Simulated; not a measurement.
Space group Pnnm (No. 58); a = 5.336 Å, b = 5.544 Å, c = 3.707 Å, α = 90.00°, β = 90.00°, γ = 90.00°

| atom | site | symmetry | x | y | z |
|---|---|---|---|---|---|
| Pt | 2a | ..2/m | 0.0000 | 0.0000 | 0.0000 |
| S | 4g | ..m | 0.2438 | 0.3733 | 0.0000 |

In the conventional cell, repeated periodically, the S atom at (0.2438, 0.3733, 0.0000) of the first cell is replaced by Sc; no atom relaxes.

**Question.** Give the symmetry of the changed crystal and its independent sites.

**Answer.** Monoclinic, point group m (order 2, from 8), Pearson symbol mP6. Sites in one of the equivalent settings:

Space group Pm (No. 6); a = 5.336 Å, b = 3.707 Å, c = 5.544 Å, α = 90.00°, β = 90.00°, γ = 90.00°

```json
[
 {"atom": "Pt", "site": "1a", "symmetry": "m", "x": "0.0000", "y": "0.0000", "z": "0.0000"},
 {"atom": "Pt", "site": "1b", "symmetry": "m", "x": "0.5000", "y": "0.5000", "z": "0.5000"},
 {"atom": "Sc", "site": "1a", "symmetry": "m", "x": "0.2438", "y": "0.0000", "z": "0.3733"},
 {"atom": "S", "site": "1b", "symmetry": "m", "x": "0.7438", "y": "0.5000", "z": "0.1267"},
 {"atom": "S", "site": "1b", "symmetry": "m", "x": "0.2562", "y": "0.5000", "z": "0.8733"},
 {"atom": "S", "site": "1a", "symmetry": "m", "x": "0.7562", "y": "0.0000", "z": "0.6267"}
]
```

The structure was relaxed: PBE, not spin-polarised, no dispersion term. The cell is a decorated prototype, which may or may not be a known phase. Analysis: spglib and pymatgen, 0.01 Å.
